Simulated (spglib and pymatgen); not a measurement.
Space group Cmme (No. 67); a = 6.8686 Å, b = 9.1063 Å, c = 3.4151 Å, α = 90.00°, β = 90.00°, γ = 90.00°

```json
[
 {"atom": "Ca", "site": "4c", "symmetry": "2/m..", "x": "0.0000", "y": "0.0000", "z": "0.0000"},
 {"atom": "Ag", "site": "4f", "symmetry": ".2/m.", "x": "0.2500", "y": "0.2500", "z": "0.5000"},
 {"atom": "O", "site": "4g", "symmetry": "mm2", "x": "0.0000", "y": "0.2500", "z": "0.1409"},
 {"atom": "O", "site": "4b", "symmetry": "222", "x": "0.2500", "y": "0.5000", "z": "0.5000"}
]
```

All Ag atoms are moved by 0.15 Å along [010], the rest is kept.

Question: Give the symmetry of the changed crystal and its independent sites.

Answer: Orthorhombic, point group mm2 (order 4, from 8), Pearson symbol oS16. Geometry alone; nothing is said of energy. Sites in one of the equivalent settings:

Space group Aem2 (No. 39); a = 3.4151 Å, b = 6.8686 Å, c = 9.1063 Å, α = β = γ = 90.00°

```
atom  site  symmetry       x       y       z
----  ----  --------  ------  ------  ------
Ca      4c       .m.  0.0000  0.2500  0.2500
Ag      4b       ..2  0.5000  0.5000  0.4835
O       4c       .m.  0.1409  0.2500  0.0000
O       4b       ..2  0.5000  0.5000  0.2500
```

The structure is the DFT-relaxed one (GGA, GGA+U or r2SCAN) of Materials Project entry mp-997004. Worked out with spglib and pymatgen to 0.01 Å.
